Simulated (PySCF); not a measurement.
Gas-phase reaction: (CH₃)₂SiH₂ + 2 H₂CSiH₂ + 2 CH₃CCl₃ → 2 C₄H₈ (isobutene) + 3 SiH₂Cl₂

Method: PySCF energies (xtb for GFN2) plus ideal-gas RRHO corrections (1 bar). † marks an energy on the PBE0/def2-TZVP geometry and frequencies; other levels use their own. 6-31G* has spherical d functions here. All species are closed-shell singlets. B3LYP is the form with VWN-RPA correlation. H₂CSiH₂: computed as isolated molecules; such fragments, hydroxides, amides, oligomers or adducts are transient or little studied in the gas. The harmonic model lacks anharmonicity and excited electronic states, which grow with temperature; levels with a mode under 35 cm⁻¹ are left out. Internal rotation in (CH₃)₂SiH₂, CH₃CCl₃, C₄H₈ (isobutene) is treated as a harmonic vibration of one conformer, which makes the entropy rough.

ΔH° and ΔS° at 298 K: B3LYP/6-31G* -960 kJ, 13 J/K; GFN2-xTB -982 kJ, 11 J/K; HF/6-31G* -1102 kJ, 20 J/K; HF/def2-TZVP† -1131 kJ, 14 J/K; M06-2X/def2-TZVP† -1002 kJ, 14 J/K; PBE/def2-TZVP† -931 kJ, 14 J/K.

With the heat capacities included, give log10 K (1 bar) at 600, 1400, 1600, 2000, 2500 K from B3LYP/6-31G*, GFN2-xTB, HF/6-31G*, HF/def2-TZVP†, M06-2X/def2-TZVP†, PBE/def2-TZVP†.


```csv
T (K),B3LYP/6-31G*,GFN2-xTB,HF/6-31G*,HF/def2-TZVP†,M06-2X/def2-TZVP†,PBE/def2-TZVP†
600,83.9,85.8,96.7,98.9,87.7,81.5
1400,35.5,36.3,41.2,42.0,37.2,34.5
1600,30.9,31.6,36.0,36.6,32.4,30.1
2000,24.5,25.1,28.7,29.1,25.8,23.9
2500,19.4,19.8,22.8,23.1,20.4,18.9
```
